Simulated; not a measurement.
System: Rb2GeBr5Cl (vacancy-ordered double perovskite-derived) (I4mm).

The structure is tetragonal, space group I4mm (No. 107). Conventional cell: a = 7.591 Å, b = 7.591 Å, c = 10.698 Å, α = 90.00°, β = 90.00°, γ = 90.00°. Rb has 10 Br at 3.79 to 3.80 Å and 2 Cl at 3.81 Å nearest. Ge has 1 Cl at 2.34 Å and 5 Br at 2.52 to 2.53 Å nearest. Nearest to Cl lie 1 Ge at 2.34 Å and 4 Rb at 3.81 Å. Br has 1 Ge at 2.52 Å and 4 Rb at 3.79 to 3.80 Å nearest. Nearest to Br lie 1 Ge at 2.53 Å and 4 Rb at 3.80 Å. It derives from Rb2GeCl6. Farther neighbours and most contacts between anions are not listed.

```
Rb Ge Cl Br
1.0
    -3.79526    3.79526    5.34875
     3.79526   -3.79526    5.34875
     3.79526    3.79526   -5.34875
Rb Ge Cl Br
2 1 1 5
Direct
  0.24884 0.74884 0.50000
  0.74884 0.24884 0.50000
  0.99726 0.99726 0.00000
  0.77870 0.77870 0.00000
  0.23293 0.76325 0.00000
  0.76325 0.23293 0.00000
  0.23399 0.23399 0.00000
  0.23293 0.23293 0.46968
  0.76325 0.76325 0.53032
```

The structure was relaxed with PBE. The runs that relaxed it are not among those shown.

Gaps computed with an electronic-structure code without a self-energy: PBE 0.86 eV and PBE+SOC 0.81 eV.

**Question.** What gap should G0W0 on PBE give (4×4×4 mesh, 1551 empty bands, screening to 170 eV, PAW set soft_1 files)?

About 2.80 eV: on its mesh the run moves the gap from 0.86 eV by +1.94 eV. Spin-orbit coupling is not in that value; its −0.05 eV at the PBE level would bring it to about 2.75 eV. Bands and cutoff are finite, so the gap is not at the basis limit. The miss can reach some tenths of an eV and take either sign; the mesh is an error of its own. The many-body steps are scalar-relativistic: spin-orbit coupling is not in them.

Wall times in the study that this comes from, which may hold more runs than are used here (Rb2GeBr5Cl, 9 atoms, k-mesh 4×4×4, cutoff 420 eV), all on 1 × NVIDIA H100 80GB HBM3 (shared by up to 6 runs) with 2 threads of AMD EPYC 7R13 (Zen 3), shared host:

| run | level | empty bands | screening cutoff | frequencies | wall time |
| --- | --- | --- | --- | --- | --- |
| SCF and bands | PBE | – | – | – | 7.6 s |
| G0W0 | PBE | 1551 | 170 eV | contour deformation | 5.6 min |
| SCF and bands | PBE, spin-orbit | – | – | – | 7.1 s |

[Paths, hosts, dates, memory and timing lines, banners, echoed tables and standing remarks are left out of the program output.]

[Logs are printed without paths, hosts, clocks, repeated set-up lines and the standing remarks that a program may print on its own settings, such as how far it seeks lower states.]

[Runs of the session that timed out or met a known fault of the program may be left out.]

[Cells called generated may have been cut or substituted from an entry of the Crystallography Open Database or the Materials Project.]

[Hosts, paths, dates, database ids (printed as entryN), source tags and the programs' standing remarks are cut or masked in the printed files.]
